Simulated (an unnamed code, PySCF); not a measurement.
Ge2H5, SMILES [GeH2][GeH3], multiplicity 2. Atoms are numbered in the order given.

```xyz
7

Ge     1.1644     0.0202    -0.0022
Ge    -1.2406     0.1619    -0.2160
H      1.9232     0.8467    -1.0617
H      1.6962    -1.4284    -0.0145
H     -1.8979    -0.6303     0.9244
H     -1.6722     1.6330    -0.1177
H     -1.7314    -0.4083    -1.5606
```
Charge 0, spin multiplicity 2.

Coordinates come from a PBE0-D3(BJ)/def2-TZVP optimisation. The isomer is the one that the SMILES or the coordinates give; other isomers of the formula were not compared.

Two levels are set side by side: PBE-D3(BJ)/def2-TZVP (unnamed code) and PBE0-D3(BJ)/def2-TZVP (unnamed code). Each level has its own optimised geometry; the coordinates shown are those of the second. Frequencies come from the Hessian of PySCF at each geometry. Differences are taken from unrounded values.

```
quantity                            PBE0-D3(BJ)  PBE-D3(BJ)  PBE-D3(BJ) minus PBE0-D3(BJ)
----------------------------------  -----------  ----------  ----------------------------
mean bond length (Å)                      1.686       1.699                         0.012
bond Ge1–Ge2 (Å)                          2.419       2.434                         0.016
bond Ge1–H3 (Å)                           1.543       1.557                         0.013
bond Ge1–H4 (Å)                           1.543       1.557                         0.013
bond Ge2–H5 (Å)                           1.536       1.546                         0.010
bond Ge2–H6 (Å)                           1.536       1.546                         0.010
bond Ge2–H7 (Å)                           1.541       1.552                         0.011
highest harmonic wavenumber (cm⁻¹)         2162        2095                           -67
mean harmonic wavenumber (cm⁻¹)            1085        1044                           -41
zero-point energy (kcal/mol)              23.27       22.40                         -0.87
```

GGA bonds tend to be longer and softer than those of functionals with exact exchange. Differences between two approximate levels are no errors against the true value.
